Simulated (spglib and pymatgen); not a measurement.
# La3InCoS7 in P6₃

Space group P6₃ (No. 173); a = b = 10.1469 Å, c = 6.2580 Å, α = β = 90.00°, γ = 120.00°

```
atom  site  symmetry       x       y       z
----  ----  --------  ------  ------  ------
La      6c         1  0.3706  0.2213  0.3042
In      2b       3..  0.3333  0.6667  0.3771
Co      2a       3..  0.0000  0.0000  0.4949
S       6c         1  0.0893  0.2172  0.2350
S       6c         1  0.5126  0.0795  0.0426
S       2b       3..  0.6667  0.3333  0.4914
```

The cell is strained by -3 % along [001]; perpendicular directions and fractional coordinates are kept.

**Question.** Which space group has the crystal after this change?

**Answer.** Hexagonal, point group 6 (order 6, from 6), Pearson symbol hP24. Sites in one of the equivalent settings:

Space group P6₃ (No. 173); a = b = 10.147 Å, c = 6.070 Å, α = β = 90.00°, γ = 120.00°

| atom | site | symmetry | x | y | z |
|---|---|---|---|---|---|
| La | 6c | 1 | 0.3706 | 0.2213 | 0.3042 |
| In | 2b | 3.. | 0.3333 | 0.6667 | 0.3771 |
| Co | 2a | 3.. | 0.0000 | 0.0000 | 0.4949 |
| S | 6c | 1 | 0.0893 | 0.2172 | 0.2350 |
| S | 6c | 1 | 0.5126 | 0.0795 | 0.0426 |
| S | 2b | 3.. | 0.6667 | 0.3333 | 0.4914 |

Structure: Materials Project mp-1192284, relaxed with DFT. By spglib and pymatgen, symprec 0.01 Å.
